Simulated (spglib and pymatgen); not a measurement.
**Sr₂Tl₂O₅ in Cmc2₁**

Space group Cmc2₁ (No. 36); a = 3.523 Å, b = 11.548 Å, c = 13.941 Å, α = β = γ = 90.00°

```csv
atom,site,symmetry,x,y,z
Sr,4a,m..,0.0000,0.5316,0.2638
Sr,4a,m..,0.0000,0.2868,0.1112
Tl,4a,m..,0.0000,0.0115,0.9982
Tl,4a,m..,0.0000,0.2623,0.3918
O,4a,m..,0.0000,0.6202,0.4437
O,4a,m..,0.0000,0.6604,0.0327
O,4a,m..,0.0000,0.1820,0.2592
O,4a,m..,0.0000,0.0947,0.8609
O,4a,m..,0.0000,0.0584,0.6386
```

Question: List all atoms of the conventional cell.

Answer: 36 atoms, in fractional coordinates:

```
atom       x       y       z
----  ------  ------  ------
Sr    0.0000  0.4684  0.7638
Sr    0.0000  0.5316  0.2638
Sr    0.5000  0.0316  0.2638
Sr    0.5000  0.9684  0.7638
Sr    0.0000  0.2868  0.1112
Sr    0.0000  0.7132  0.6112
Sr    0.5000  0.2132  0.6112
Sr    0.5000  0.7868  0.1112
Tl    0.0000  0.0115  0.9982
Tl    0.0000  0.9885  0.4982
Tl    0.5000  0.4885  0.4982
Tl    0.5000  0.5115  0.9982
Tl    0.0000  0.2623  0.3918
Tl    0.0000  0.7377  0.8918
Tl    0.5000  0.2377  0.8918
Tl    0.5000  0.7623  0.3918
O     0.0000  0.3798  0.9437
O     0.0000  0.6202  0.4437
O     0.5000  0.1202  0.4437
O     0.5000  0.8798  0.9437
O     0.0000  0.3396  0.5327
O     0.0000  0.6604  0.0327
O     0.5000  0.1604  0.0327
O     0.5000  0.8396  0.5327
O     0.0000  0.1820  0.2592
O     0.0000  0.8180  0.7592
O     0.5000  0.3180  0.7592
O     0.5000  0.6820  0.2592
O     0.0000  0.0947  0.8609
O     0.0000  0.9053  0.3609
O     0.5000  0.4053  0.3609
O     0.5000  0.5947  0.8609
O     0.0000  0.0584  0.6386
O     0.0000  0.9416  0.1386
O     0.5000  0.4416  0.1386
O     0.5000  0.5584  0.6386
```

Coordinates from mp-1218526 of the Materials Project (computed, not measured). Worked out with spglib and pymatgen to 0.01 Å.
